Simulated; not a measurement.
# Converging the plane-wave cutoff: MoS₂ (P3m1, 6 atoms in the cell)

```yaml
crystal:
  lattice:
    - [1.57210, -2.72296, 0.00000]
    - [1.57210, 2.72296, 0.00000]
    - [0.00000, 0.00000, 12.23850]
  atoms:
    - { symbol: Mo, position: [0.33333, 0.66667, 0.25409] }
    - { symbol: Mo, position: [0.66667, 0.33333, 0.75000] }
    - { symbol: S, position: [0.33333, 0.66667, 0.87900] }
    - { symbol: S, position: [0.66667, 0.33333, 0.37900] }
    - { symbol: S, position: [0.66667, 0.33333, 0.12100] }
    - { symbol: S, position: [0.33333, 0.66667, 0.62100] }
```

Method: PBE, PAW files (plane waves).

Base settings: basis.ecutwfc = 420 eV; kpoints.mp_grid.grid = 9 9 2; hamiltonian.xc = pbe; hamiltonian.pseudopotentials = {kind: paw} (the program's default PAW files); scf.occupations.method = fermi_dirac; scf.occupations.width = 0.01 eV.

The second cell is the first with its lattice scaled by 0.98.

The mesh stays at the base's, so the ladder's end is converged at best in this setting alone.

The first pressure column holds the program's estimate of the finite-basis (Pulay) stress, which hides part of the cutoff error; the other is without it.

Only quantities that move along the ladder and can be compared are tabulated.

The count of work is k-points × plane waves × bands × iterations; it is no time. 

The starting cell has typed, rounded lattice constants, without a prior relaxation at this level. Its lattice was rescaled by up to half a per cent. One atom was moved a little off its site on purpose. In the base run, with a pressure of about 3 GPa the cell is away from its equilibrium volume at this level. In the base run, forces exceed 1 eV/Å.

```csv
basis.ecutwfc,free energy less the last step's (meV/atom),energy of the compressed cell less the first (meV/atom),pressure (GPa),pressure without the Pulay estimate (GPa),largest difference of a force vector from the last step's (eV/Å),count of work / last
145 eV,7579.22,127.96,3.55,-203.81,0.666,0.060
170 eV,3421.99,104.65,4.22,-112.45,0.505,0.072
190 eV,1751.68,52.97,2.82,-66.07,0.331,0.094
210 eV,894.88,39.00,1.84,-37.50,0.154,0.098
230 eV,444.49,48.00,2.61,-19.76,0.064,0.11
250 eV,211.72,53.89,3.32,-9.09,0.048,0.12
295 eV,32.55,56.00,3.50,0.87,0.022,0.16
335 eV,5.57,54.92,3.32,2.87,0.005,0.19
380 eV,1.50,54.65,3.29,3.23,0.002,0.22
420 eV,0.79,54.60,3.28,3.25,0.001,0.26
460 eV,0.42,54.56,3.28,3.26,0.001,0.31
505 eV,0.21,54.54,3.27,3.26,0.000,0.35
565 eV,0.11,54.52,3.27,3.27,0.000,0.41
630 eV,0.06,54.52,3.27,3.27,0.000,0.50
735 eV,0.03,54.51,3.27,3.27,0.000,0.61
840 eV,0.01,54.51,3.27,3.27,0.000,0.76
1010 eV,0.00,54.51,3.27,3.27,0.000,1.0
```

Coarsest basis.ecutwfc that holds the energy of the compressed cell less the first within 2 meV/atom of the last step, with all finer ones: 250 eV, at 0.12 of the last step's count of work; the step before is off by 6.5 meV/atom.

Coarsest basis.ecutwfc that holds the free energy within 2 meV/atom of the last step, with all finer ones: 380 eV, at 0.22 of the last step's count of work; the step before is off by 5.6 meV/atom.

Coarsest basis.ecutwfc that holds the pressure within 0.2 GPa of the last step, with all finer ones: 335 eV, at 0.19 of the last step's count of work; the step before is off by 0.23 GPa.

The energy difference between the two cells stays within 1 meV/atom of the last step's from 335 eV on, the total only from 420 eV on: much of the error is common to both cells and cancels.

At the lowest cutoff the pressure without the Pulay estimate lies 207 GPa under the last step's, the usual sign of Pulay stress in an incomplete plane-wave basis.

Keys are those of the program.
